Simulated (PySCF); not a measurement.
Gas-phase reaction: 3 vinylsilane + 4 C3H6 (propylene) ⇌ 3 Si(CH3)4 + 3 C2H2 (acetylene)

Energies from PySCF, thermal terms from the rigid-rotor harmonic-oscillator model, ideal gas at 1 bar. † marks an energy on the PBE0/def2-TZVP geometry and frequencies; other levels use their own. MP2 freezes the core. 6-31G* has spherical d functions here. All species are closed-shell singlets. B3LYP is the form with VWN-RPA correlation. MP2 isn't extrapolated to the basis-set limit.

```tsv
level	ΔH°(298 K), kJ
B3LYP/def2-TZVP†	___
BLYP/def2-TZVP†	-192
HF/6-31G*	___
HF/def2-TZVP†	___
MP2/def2-SVP†	-276
PBE/def2-SVP	___
PBE/def2-TZVP†	-246
PBE0/def2-SVP†	-216
PBE0/def2-TZVP	-267
ωB97M-V/def2-TZVP†	-316
```

What belongs in the gaps?


- B3LYP/def2-TZVP†, ΔH°(298 K), kJ: -217
- HF/6-31G*, ΔH°(298 K), kJ: -167
- HF/def2-TZVP†, ΔH°(298 K), kJ: -185
- PBE/def2-SVP, ΔH°(298 K), kJ: -184
